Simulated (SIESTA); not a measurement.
A self-consistent single point of CsI (Pm-3m, 2 atoms in the cell) with SIESTA.

Method of the run: GGA PBE with spin-orbit coupling, numerical atomic orbitals DZP, PseudoDojo PBE fully relativistic norm-conserving potentials (rewritten from UPF to PSML) in SIESTA.

```yaml
crystal:
  lattice:
    - [4.57000, 0.00000, 0.00000]
    - [0.00000, 4.57000, 0.00000]
    - [0.00000, 0.00000, 4.57000]
  atoms:
    - { symbol: Cs, position: [0.00000, 0.00000, 0.00000] }
    - { symbol: I, position: [0.50000, 0.50000, 0.50000] }
```

Reference input (self-consistent single point, DFT, GGA PBE, numerical atomic orbitals DZP, PseudoDojo PBE standard norm-conserving potentials (rewritten from UPF to PSML)): XC.functional = GGA; XC.authors = PBE; potentials = PseudoDojo PBE standard; PAO.BasisSize = DZP; PAO.EnergyShift = 0.01 Ry; MeshCutoff = 300 Ry; kgrid.MonkhorstPack = 4 4 4; OccupationFunction = FD; ElectronicTemperature = 116.05 K; MaxSCFIterations = 150; SCF.Mixer.Method = Broyden; SCF.Mixer.Weight = 0.2. This run's input differs from it in these lines:

```diff
@@ -1,2 +1,2 @@
-# files in the folder: Cs.psml I.psml (PseudoDojo PBE standard)
+# files in the folder: Cs.psml I.psml (PseudoDojo PBE fully relativistic)
 SystemName  CsI
@@ -34,2 +34,7 @@
 ElectronicTemperature        116.05 K
+Spin                         spin-orbit
+%block DM.InitSpin
+  1 0.00 0.00 0.00
+  2 0.00 0.00 0.00
+%endblock DM.InitSpin
```

Log, with long lists cut:

```
        iscf     Eharris(eV)        E_KS(eV)     FreeEng(eV)     dDmax    Ef(eV) dHmax(eV)
   scf:    1     -989.910983     -989.269891     -989.269891  0.247544 -5.422364  2.394422
     spin moment: {S} , |S| = {    0.00000   -0.00000   -0.00000 }     0.00000
   scf:    2     -989.461628     -989.366601     -989.366601  0.017665 -2.621559  1.688059
     spin moment: {S} , |S| = {    0.00000   -0.00000    0.00000 }     0.00000
   scf:    3     -989.511121     -989.446618     -989.446618  0.029107 -3.585359  0.257940
     spin moment: {S} , |S| = {    0.00000    0.00000    0.00000 }     0.00000
   [... lines left out ...]
     spin moment: {S} , |S| = {   -0.00000   -0.00000    0.00000 }     0.00000
   scf:    8     -989.448849     -989.448788     -989.448788  0.000322 -3.779674  0.002162
     spin moment: {S} , |S| = {    0.00000    0.00000   -0.00000 }     0.00000
   scf:    9     -989.448820     -989.448788     -989.448788  0.000163 -3.778531  0.000948
     spin moment: {S} , |S| = {   -0.00000   -0.00000    0.00000 }     0.00000
   scf:   10     -989.448798     -989.448788     -989.448788  0.000085 -3.777695  0.000302
     spin moment: {S} , |S| = {    0.00000    0.00000    0.00000 }     0.00000
SCF Convergence by DM+H criterion
max |DM_out - DM_in|         :     0.0000851653
max |H_out - H_in|      (eV) :     0.0003019398
SCF cycle converged after 10 iterations

Using DM_out to compute the final energy and forces

siesta: E_KS(eV) =             -989.4488

siesta: E_KS - E_eggbox =      -989.4488

siesta: Atomic forces (eV/Ang):
     1   -0.000000    0.000000    0.000000
     2    0.000000   -0.000000   -0.000000
   Tot   -0.000000    0.000000    0.000000
   Max    0.000000
   Res    0.000000    sqrt( Sum f_i^2 / 3N )
   Max    0.000000    constrained

Stress tensor Voigt[x,y,z,yz,xz,xy] (kbar):      -11.78      -11.78      -11.78        0.00       -0.00        0.00
(Free)E + p*V (eV/cell)     -988.7472
Target enthalpy (eV/cell)     -989.4488

siesta: Program's energy decomposition (eV):
siesta: Enl(+so)=       142.280617
   [... lines left out ...]
siesta: FreeEng =      -989.448788
siesta: Cell volume =         95.443993 Ang**3
siesta:          11.77742502         11.77742502  kBar
   [... lines left out ...]

Total              16.00000   0.00000      0.000   0.000   0.000

Mulliken Atomic Populations:
Atom #   charge [q] valence [e]           S      Sx [e]      Sy [e]      Sz [e]  Species
     1     0.143785    8.856215    0.000000    0.000000    0.000000   -0.000000  Cs
     2    -0.143785    7.143785    0.000000   -0.000000   -0.000000    0.000000  I
 Total     0.000000                0.000000    0.000000    0.000000   -0.000000
```

The run converged in 10 iterations. Against the reference run the pressure hardly changes (1.19 to 1.18 GPa) and the gap on the mesh goes from 3.699 to 3.453 eV.

The starting cell has typed, rounded lattice constants, without a prior relaxation at this level. Values carry the incompleteness of an atom-centred basis. The basis of the alkali or alkaline-earth atoms may lack their empty d shell, which can raise the gap.

Cost on one core of a shared machine: roughly 50 s.
